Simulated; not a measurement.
# Cu(111) / 1 layer Ru(0001) / Cu(111): resistance against film thickness, part 2 of 4

Wanted: interface resistance and thickness dependence for Cu(111) / 1 layer Ru(0001) / Cu(111).

unnamed code; plane-wave DFT, PBE, PAW files; ballistic transport by layer matching (Landauer), zero bias; PAW set soft_1.

So far. Step 2 (With 1 layer): The lead's potential steps by 7.5 meV from period to period, small in itself. The program estimates the junction's conductance to 3.3 % from the k-mesh, 1 % from the leads' distance from neutral and 1.7 % from their steps.

### 3. With 2 layers, k-mesh 17×17×1, film layers 2

The stack now holds 2 film layers; the k-mesh follows the cell, and the energies span -0.27 to 0.27 eV.

System of this step: Cu(111) / 2 layers Ru(0001) / Cu(111). The cell holds 12 atoms: 10 Cu and 2 Ru. Cell: a = 2.556 Å, b = 2.556 Å, c = 25.669 Å, α = 90.0°, β = 90.0°, γ = 120.0°. It derives from Cu and Ru. Regions: lead, 10 atoms (10 Cu); films, 2 atoms (2 Ru). The structure is stacked along c, and the current runs across the ab planes.

File input.yaml:

```yaml
crystal:
  lattice:
    - [2.5561627297, 0.0, 0.0]
    - [-1.2780813649, 2.2137018601, 0.0]
    - [0.0, 0.0, 25.6688781628]
  atoms:
    - { symbol: Cu, position: [0.0, 0.0, 0.0406542529] }
    - { symbol: Cu, position: [0.3333333333, 0.6666666667, 0.1219627587] }
    - { symbol: Cu, position: [0.6666666667, 0.3333333333, 0.2032712645] }
    - { symbol: Cu, position: [0.0, 0.0, 0.2845797703] }
    - { symbol: Ru, position: [0.3333333333, 0.6666666667, 0.3719627587] }
    - { symbol: Ru, position: [0.6666666667, 0.3333333333, 0.4654202297] }
    - { symbol: Cu, position: [0.0, 0.0, 0.5528032181] }
    - { symbol: Cu, position: [0.3333333333, 0.6666666667, 0.6341117239] }
    - { symbol: Cu, position: [0.6666666667, 0.3333333333, 0.7154202297] }
    - { symbol: Cu, position: [0.0, 0.0, 0.7967287355] }
    - { symbol: Cu, position: [0.3333333333, 0.6666666667, 0.8780372413] }
    - { symbol: Cu, position: [0.6666666667, 0.3333333333, 0.9593457471] }
kpoints:
  mp_grid: { grid: [17, 17, 1] }
hamiltonian:
  xc: pbe
  pseudopotentials: { kind: paw, paw: { folder: soft_1 } }
scf:
  occupations: { method: fermi_dirac, width: 0.1 }
output:
  transmission:
    leads: [[0, 1]]
    kmesh: [32, 32]
    e_range: [-0.27, 0.27]
    de: 0.036
  write_potential: true
  write_density: true
  volumetric_format: npy
```

Started as:

```
> dft run input.yaml --threads 4 --pin off --max-ram 15360MiB --backend cpu --events-out ev --progress --plain --runs-dir out
```

Numbers of over 12 decimals in the logs are rounded to 6 here.

The log of the run:

```text
[...]
Crystal: 12 atoms, lattice volume = 145.249 Å³
Basis set: ecut = 420 eV, 2899 PW (Γ)
Bands: 134, of which v1, the nominal top of the filled ones, is band 111 counted from 1 (110 counted from 0)
Symmetry: 12 space group operations
[...]
k-points: 33 of 289
[...]
--- Transmission ---
  basis      : 55 plane waves across, 40 finite elements along
  points     : 102, standing for a mesh of 32 x 32
[...]
filled         : 20.4 meV over the level at which it is neutral
    channels       : 7.880859e-1 a spin
[...]
slowest decay  : 0.0539 /Å at (0.0938, 0.0000)
  junction   : crystal 0 to crystal 0, -1.39 to 22.19 Å
    transmission   : 6.366984e-1 a spin
[...]
resistance     : 2.2854e-4 Ω µm² beyond half of each lead's own
[key lines of the parts left out:]
SCF converged after 15 iterations
Free energy (F): -78008.285916 eV
Fermi energy:    17.678435 eV
```

It took 42 s on 4 threads of Arm Neoverse V1, shared host; peak memory 0.95 GiB; 2.7 min of CPU time.

Numbers from this step:

```yaml
free_energy: -78008.2859 eV
energy_at_zero_smearing: -78008.1870 eV
fermi_energy: 17.68 eV
step_of_the_lead_s_potential: 0.5 meV
lead_conductance_per_cell: 0.7896 G₀
conductance_of_the_junction: 8.67e14 S/m²
junction_conductance_per_cell: 0.6331 G₀
estimated_errors_of_the_junction_s_conductance: 0, 0, 4.2, 0.1, 0.4 % (energy step, band edges, k-mesh, leads' steps, distance from neutral)
area_resistance_that_the_stack_adds_contact_term_taken_off_spin_by_spin: 0.2285 fΩ m²
```

Per spin. Transmission, zone mean against energy, zero at the Fermi level:

| energy (eV) | transmission, zone mean |
| --- | --- |
| -0.270 | 0.573 |
| -0.234 | 0.582 |
| -0.198 | 0.590 |
| -0.162 | 0.592 |
| -0.126 | 0.606 |
| -0.090 | 0.617 |
| -0.054 | 0.625 |
| -0.018 | 0.634 |
| 0.018 | 0.637 |
| 0.054 | 0.633 |
| 0.090 | 0.643 |
| 0.126 | 0.649 |
| 0.162 | 0.684 |
| 0.198 | 0.713 |
| 0.234 | 0.732 |
| 0.270 | 0.741 |

The conductance of the junction is 8.7e14 S/m², 9.2 % over the 7.9e14 S/m² of the last finished run.

### 4. With 3 layers, film layers 3

The stack now holds 3 film layers; the k-mesh follows the cell, and the energies span -0.27 to 0.27 eV.

System of this step: Cu(111) / 3 layers Ru(0001) / Cu(111). The cell holds 11 atoms: 8 Cu and 3 Ru. Its edges and angles: a = 2.556 Å, b = 2.556 Å, c = 23.894 Å, α = 90.0°, β = 90.0°, γ = 120.0°. It derives from Cu and Ru. Regions: lead, 8 atoms (8 Cu); films, 3 atoms (3 Ru). The structure is stacked along c, and the current runs across the ab planes.

input.yaml, the sections that differ from step 3:

```yaml
crystal:
  lattice:
    - [2.5561627297, 0.0, 0.0]
    - [-1.2780813649, 2.2137018601, 0.0]
    - [0.0, 0.0, 23.8936303404]
  atoms:
    - { symbol: Cu, position: [0.0, 0.0, 0.0436747807] }
    - { symbol: Cu, position: [0.3333333333, 0.6666666667, 0.131024342] }
    - { symbol: Cu, position: [0.6666666667, 0.3333333333, 0.2183739034] }
    - { symbol: Cu, position: [0.0, 0.0, 0.3057234647] }
    - { symbol: Ru, position: [0.3333333333, 0.6666666667, 0.3995988302] }
    - { symbol: Ru, position: [0.6666666667, 0.3333333333, 0.5] }
    - { symbol: Ru, position: [0.3333333333, 0.6666666667, 0.6004011698] }
    - { symbol: Cu, position: [0.6666666667, 0.3333333333, 0.6942765353] }
    - { symbol: Cu, position: [0.0, 0.0, 0.7816260966] }
    - { symbol: Cu, position: [0.3333333333, 0.6666666667, 0.868975658] }
    - { symbol: Cu, position: [0.6666666667, 0.3333333333, 0.9563252193] }
kpoints:
  mp_grid: { grid: [17, 17, 2] }
# hamiltonian, scf, output: as in step 3
```

The log of the run:

```text
[...]
Crystal: 11 atoms, lattice volume = 135.204 Å³
Basis set: ecut = 420 eV, 2689 PW (Γ)
Bands: 120, of which v1, the nominal top of the filled ones, is band 100 counted from 1 (99 counted from 0)
Symmetry: 6 space group operations
[...]
k-points: 66 of 578 (time reversal used)
[...]
--- Transmission ---
  basis      : 55 plane waves across, 40 finite elements along
  points     : 102, standing for a mesh of 32 x 32
[...]
filled         : 19.5 meV over the level at which it is neutral
    channels       : 7.880859e-1 a spin
[...]
slowest decay  : 0.0531 /Å at (0.0938, 0.0000)
  junction   : crystal 0 to crystal 0, 0.70 to 22.50 Å
    transmission   : 5.661877e-1 a spin
[...]
resistance     : 3.6938e-4 Ω µm² beyond half of each lead's own
[key lines of the parts left out:]
SCF converged after 15 iterations
Free energy (F): -70636.265335 eV
Fermi energy:    18.457621 eV
```

It took 77 s on 4 threads; peak memory 1.1 GiB.

Numbers from this step:

* free energy: -70636.2653 eV
* energy at zero smearing: -70636.1570 eV
* Fermi energy: 18.46 eV
* step of the lead's potential: 6.3 meV
* conductance of the junction: 7.73e14 S/m²
* junction conductance per cell: 0.5642 G₀
* estimated errors of the junction's conductance: 0.2, 0, 3.6, 3.1, 0.4 % (energy step, band edges, k-mesh, leads' steps, distance from neutral)
* area resistance that the stack adds (contact term taken off, spin by spin): 0.3694 fΩ m²

Per spin. Table of transmission, zone mean by energy, zero at the Fermi level:

| energy (eV) | transmission, zone mean |
| --- | --- |
| -0.270 | 0.523 |
| -0.234 | 0.518 |
| -0.198 | 0.506 |
| -0.162 | 0.519 |
| -0.126 | 0.513 |
| -0.090 | 0.530 |
| -0.054 | 0.560 |
| -0.018 | 0.572 |
| 0.018 | 0.566 |
| 0.054 | 0.567 |
| 0.090 | 0.548 |
| 0.126 | 0.555 |
| 0.162 | 0.534 |
| 0.198 | 0.543 |
| 0.234 | 0.551 |
| 0.270 | 0.542 |

The conductance of the junction is 7.7e14 S/m², 11 % under the 8.7e14 S/m² of the last finished run.

### 5. With 4 layers, k-mesh 17×17×1, film layers 4

The stack now holds 4 film layers; the k-mesh follows the cell, and the energies span -0.27 to 0.27 eV.

System of this step: Cu(111) / 4 layers Ru(0001) / Cu(111). The cell holds 14 atoms: 10 Cu and 4 Ru. Cell: a = 2.556 Å, b = 2.556 Å, c = 30.467 Å, α = 90.0°, β = 90.0°, γ = 120.0°. It derives from Cu and Ru. Regions: lead, 10 atoms (10 Cu); films, 4 atoms (4 Ru). The structure is stacked along c, and the current runs across the ab planes.

input.yaml, the sections that differ from step 4:

```yaml
crystal:
  lattice:
    - [2.5561627297, 0.0, 0.0]
    - [-1.2780813649, 2.2137018601, 0.0]
    - [0.0, 0.0, 30.4667750345]
  atoms:
    - { symbol: Cu, position: [0.0, 0.0, 0.0342520356] }
    - { symbol: Cu, position: [0.3333333333, 0.6666666667, 0.1027561069] }
    - { symbol: Cu, position: [0.6666666667, 0.3333333333, 0.1712601782] }
    - { symbol: Cu, position: [0.0, 0.0, 0.2397642495] }
    - { symbol: Ru, position: [0.3333333333, 0.6666666667, 0.3133861961] }
    - { symbol: Ru, position: [0.6666666667, 0.3333333333, 0.3921260178] }
    - { symbol: Ru, position: [0.3333333333, 0.6666666667, 0.4708658396] }
    - { symbol: Ru, position: [0.6666666667, 0.3333333333, 0.5496056613] }
    - { symbol: Cu, position: [0.0, 0.0, 0.6232276079] }
    - { symbol: Cu, position: [0.3333333333, 0.6666666667, 0.6917316792] }
    - { symbol: Cu, position: [0.6666666667, 0.3333333333, 0.7602357505] }
    - { symbol: Cu, position: [0.0, 0.0, 0.8287398218] }
    - { symbol: Cu, position: [0.3333333333, 0.6666666667, 0.8972438931] }
    - { symbol: Cu, position: [0.6666666667, 0.3333333333, 0.9657479644] }
kpoints:
  mp_grid: { grid: [17, 17, 1] }
# hamiltonian, scf, output: as in step 4
```

The log of the run:

```text
[...]
Crystal: 14 atoms, lattice volume = 172.399 Å³
Basis set: ecut = 420 eV, 3431 PW (Γ)
Bands: 153, of which v1, the nominal top of the filled ones, is band 127 counted from 1 (126 counted from 0)
Symmetry: 12 space group operations
[...]
k-points: 33 of 289
[...]
--- Transmission ---
  basis      : 55 plane waves across, 47 finite elements along
  points     : 102, standing for a mesh of 32 x 32
[...]
filled         : 20.4 meV over the level at which it is neutral
    channels       : 7.880859e-1 a spin
[...]
slowest decay  : 0.0536 /Å at (0.0938, 0.0000)
  junction   : crystal 0 to crystal 0, -1.39 to 26.99 Å
    transmission   : 5.174714e-1 a spin
[...]
resistance     : 4.8481e-4 Ω µm² beyond half of each lead's own
[key lines of the parts left out:]
SCF converged after 16 iterations
Free energy (F): -89765.009622 eV
Fermi energy:    18.567251 eV
```

Elapsed: 53 s, on 4 threads; peak memory 1.2 GiB; 3.3 min of CPU time.

This step gave:

```yaml
free_energy: -89765.0096 eV
energy_at_zero_smearing: -89764.8719 eV
fermi_energy: 18.57 eV
step_of_the_lead_s_potential: 2.6 meV
conductance_of_the_junction: 7.09e14 S/m²
junction_conductance_per_cell: 0.5181 G₀
estimated_errors_of_the_junction_s_conductance: 0.1, 0, 4.5, 1.2, 0.3 % (energy step, band edges, k-mesh, leads' steps, distance from neutral)
area_resistance_that_the_stack_adds_contact_term_taken_off_spin_by_spin: 0.4848 fΩ m²
```

Per spin. The transmission, zone mean by energy, zero at the Fermi level:

| energy (eV) | transmission, zone mean |
| --- | --- |
| -0.270 | 0.534 |
| -0.234 | 0.513 |
| -0.198 | 0.497 |
| -0.162 | 0.493 |
| -0.126 | 0.492 |
| -0.090 | 0.476 |
| -0.054 | 0.521 |
| -0.018 | 0.527 |
| 0.018 | 0.517 |
| 0.054 | 0.516 |
| 0.090 | 0.526 |
| 0.126 | 0.522 |
| 0.162 | 0.510 |
| 0.198 | 0.526 |
| 0.234 | 0.526 |
| 0.270 | 0.555 |

The conductance of the junction is 7.1e14 S/m², 8.2 % under the 7.7e14 S/m² of the last finished run.

### 6. With 5 layers, k-mesh 17×17×1, film layers 5

The stack now holds 5 film layers; the k-mesh follows the cell, and the energies span -0.27 to 0.27 eV.

System of this step: Cu(111) / 5 layers Ru(0001) / Cu(111). The cell holds 13 atoms: 8 Cu and 5 Ru. Its edges and angles: a = 2.556 Å, b = 2.556 Å, c = 28.692 Å, α = 90.0°, β = 90.0°, γ = 120.0°. It derives from Cu and Ru. Regions: lead, 8 atoms (8 Cu); films, 5 atoms (5 Ru). The structure is stacked along c, and the current runs across the ab planes.

input.yaml, the sections that differ from step 5:

```yaml
crystal:
  lattice:
    - [2.5561627297, 0.0, 0.0]
    - [-1.2780813649, 2.2137018601, 0.0]
    - [0.0, 0.0, 28.6915272122]
  atoms:
    - { symbol: Cu, position: [0.0, 0.0, 0.0363713321] }
    - { symbol: Cu, position: [0.3333333333, 0.6666666667, 0.1091139963] }
    - { symbol: Cu, position: [0.6666666667, 0.3333333333, 0.1818566605] }
    - { symbol: Cu, position: [0.0, 0.0, 0.2545993247] }
    - { symbol: Ru, position: [0.3333333333, 0.6666666667, 0.3327765254] }
    - { symbol: Ru, position: [0.6666666667, 0.3333333333, 0.4163882627] }
    - { symbol: Ru, position: [0.3333333333, 0.6666666667, 0.5] }
    - { symbol: Ru, position: [0.6666666667, 0.3333333333, 0.5836117373] }
    - { symbol: Ru, position: [0.3333333333, 0.6666666667, 0.6672234746] }
    - { symbol: Cu, position: [0.6666666667, 0.3333333333, 0.7454006753] }
    - { symbol: Cu, position: [0.0, 0.0, 0.8181433395] }
    - { symbol: Cu, position: [0.3333333333, 0.6666666667, 0.8908860037] }
    - { symbol: Cu, position: [0.6666666667, 0.3333333333, 0.9636286679] }
# kpoints, hamiltonian, scf, output: as in step 5
```

The log of the run:

```text
[...]
Crystal: 13 atoms, lattice volume = 162.353 Å³
Basis set: ecut = 420 eV, 3245 PW (Γ)
Bands: 140, of which v1, the nominal top of the filled ones, is band 116 counted from 1 (115 counted from 0)
Symmetry: 6 space group operations
[...]
k-points: 33 of 289 (time reversal used)
[...]
--- Transmission ---
  basis      : 55 plane waves across, 50 finite elements along
  points     : 102, standing for a mesh of 32 x 32
[...]
filled         : 21.2 meV over the level at which it is neutral
    channels       : 7.880859e-1 a spin
[...]
slowest decay  : 0.0539 /Å at (0.0938, 0.0000)
  junction   : crystal 0 to crystal 0, 0.70 to 27.30 Å
    transmission   : 4.477586e-1 a spin
[...]
resistance     : 6.1696e-4 Ω µm² beyond half of each lead's own
[key lines of the parts left out:]
SCF converged after 16 iterations
Free energy (F): -82392.978701 eV
Fermi energy:    19.285715 eV
```

Elapsed: 72 s, on 4 threads; peak memory 1.1 GiB; 4.5 min of CPU time.

Numbers from this step:

```
free energy                                                                : -82392.9787 eV
energy at zero smearing                                                    : -82392.8331 eV
Fermi energy                                                               : 19.29 eV
step of the lead's potential                                               : 6.3 meV
lead conductance per cell                                                  : 0.7897 G₀
conductance of the junction                                                : 6.49e14 S/m²
junction conductance per cell                                              : 0.4737 G₀
estimated errors of the junction's conductance                             : 0.4, 0, 5.6, 5.9, 1.7 % (energy step, band edges, k-mesh, leads' steps, distance from neutral)
area resistance that the stack adds (contact term taken off, spin by spin) : 0.6170 fΩ m²
```

Per spin. The transmission, zone mean by energy, zero at the Fermi level:

| energy (eV) | transmission, zone mean |
| --- | --- |
| -0.270 | 0.454 |
| -0.234 | 0.450 |
| -0.198 | 0.441 |
| -0.162 | 0.483 |
| -0.126 | 0.487 |
| -0.090 | 0.506 |
| -0.054 | 0.502 |
| -0.018 | 0.487 |
| 0.018 | 0.448 |
| 0.054 | 0.460 |
| 0.090 | 0.473 |
| 0.126 | 0.493 |
| 0.162 | 0.521 |
| 0.198 | 0.538 |
| 0.234 | 0.549 |
| 0.270 | 0.543 |

The conductance of the junction is 6.5e14 S/m², 8.6 % under the 7.1e14 S/m² of the last finished run, no more than the error estimates, leads' steps apart, of 4.5 and 5.6 % together.

### 7. With 6 layers, k-mesh 17×17×1, film layers 6

The stack now holds 6 film layers; the k-mesh follows the cell, and the energies span -0.27 to 0.27 eV.

System of this step: Cu(111) / 6 layers Ru(0001) / Cu(111). The cell holds 16 atoms: 10 Cu and 6 Ru. Its edges and angles: a = 2.556 Å, b = 2.556 Å, c = 35.265 Å, α = 90.0°, β = 90.0°, γ = 120.0°. It derives from Cu and Ru. Regions: lead, 10 atoms (10 Cu); films, 6 atoms (6 Ru). The structure is stacked along c, and the current runs across the ab planes.

input.yaml, the sections that differ from step 6:

```yaml
crystal:
  lattice:
    - [2.5561627297, 0.0, 0.0]
    - [-1.2780813649, 2.2137018601, 0.0]
    - [0.0, 0.0, 35.2646719062]
  atoms:
    - { symbol: Cu, position: [0.0, 0.0, 0.0295919119] }
    - { symbol: Cu, position: [0.3333333333, 0.6666666667, 0.0887757357] }
    - { symbol: Cu, position: [0.6666666667, 0.3333333333, 0.1479595595] }
    - { symbol: Cu, position: [0.0, 0.0, 0.2071433834] }
    - { symbol: Ru, position: [0.3333333333, 0.6666666667, 0.2707487754] }
    - { symbol: Ru, position: [0.6666666667, 0.3333333333, 0.3387757357] }
    - { symbol: Ru, position: [0.3333333333, 0.6666666667, 0.406802696] }
    - { symbol: Ru, position: [0.6666666667, 0.3333333333, 0.4748296563] }
    - { symbol: Ru, position: [0.3333333333, 0.6666666667, 0.5428566166] }
    - { symbol: Ru, position: [0.6666666667, 0.3333333333, 0.6108835769] }
    - { symbol: Cu, position: [0.0, 0.0, 0.674488969] }
    - { symbol: Cu, position: [0.3333333333, 0.6666666667, 0.7336727928] }
    - { symbol: Cu, position: [0.6666666667, 0.3333333333, 0.7928566166] }
    - { symbol: Cu, position: [0.0, 0.0, 0.8520404405] }
    - { symbol: Cu, position: [0.3333333333, 0.6666666667, 0.9112242643] }
    - { symbol: Cu, position: [0.6666666667, 0.3333333333, 0.9704080881] }
# kpoints, hamiltonian, scf, output: as in step 6
```

The log of the run:

```text
[...]
Crystal: 16 atoms, lattice volume = 199.548 Å³
Basis set: ecut = 420 eV, 3999 PW (Γ)
Bands: 172, of which v1, the nominal top of the filled ones, is band 143 counted from 1 (142 counted from 0)
Symmetry: 12 space group operations
[...]
k-points: 33 of 289
[...]
--- Transmission ---
  basis      : 55 plane waves across, 55 finite elements along
  points     : 102, standing for a mesh of 32 x 32
[...]
filled         : 12.6 meV over the level at which it is neutral
    channels       : 7.880859e-1 a spin
[...]
slowest decay  : 0.0503 /Å at (0.0938, 0.0000)
  junction   : crystal 0 to crystal 0, -1.39 to 31.79 Å
    transmission   : 5.741276e-1 a spin
[...]
resistance     : 3.6157e-4 Ω µm² beyond half of each lead's own
[key lines of the parts left out:]
SCF converged after 18 iterations
Free energy (F): -101521.729247 eV
Fermi energy:    19.211709 eV
```

Run time: 72 s. Hardware: 4 threads; peak memory 1.4 GiB; 4.4 min of CPU time.

This step gave:

- free energy: -101521.7292 eV
- energy at zero smearing: -101521.5543 eV
- Fermi energy: 19.21 eV
- step of the lead's potential: 2 meV
- lead conductance per cell: 0.7892 G₀
- conductance of the junction: 7.77e14 S/m²
- junction conductance per cell: 0.5675 G₀
- estimated errors of the junction's conductance: 0.2, 0, 4.6, 1.3, 0.1 % (energy step, band edges, k-mesh, leads' steps, distance from neutral)
- area resistance that the stack adds (contact term taken off, spin by spin): 0.3616 fΩ m²

Per spin. Table of transmission, zone mean by energy, zero at the Fermi level:

| energy (eV) | transmission, zone mean |
| --- | --- |
| -0.270 | 0.489 |
| -0.234 | 0.484 |
| -0.198 | 0.499 |
| -0.162 | 0.510 |
| -0.126 | 0.526 |
| -0.090 | 0.540 |
| -0.054 | 0.579 |
| -0.018 | 0.578 |
| 0.018 | 0.574 |
| 0.054 | 0.547 |
| 0.090 | 0.519 |
| 0.126 | 0.489 |
| 0.162 | 0.511 |
| 0.198 | 0.525 |
| 0.234 | 0.509 |
| 0.270 | 0.490 |

The conductance of the junction is 7.8e14 S/m², 20 % over the 6.5e14 S/m² of the last finished run.

(Part 2 of 4 ends here.)

[Logs are printed without paths, hosts, clocks, repeated set-up lines and the standing remarks that a program may print on its own settings, such as how far it seeks lower states.]

[Hosts, paths, dates, database ids (printed as entryN), source tags and the programs' standing remarks are cut or masked in the printed files.]
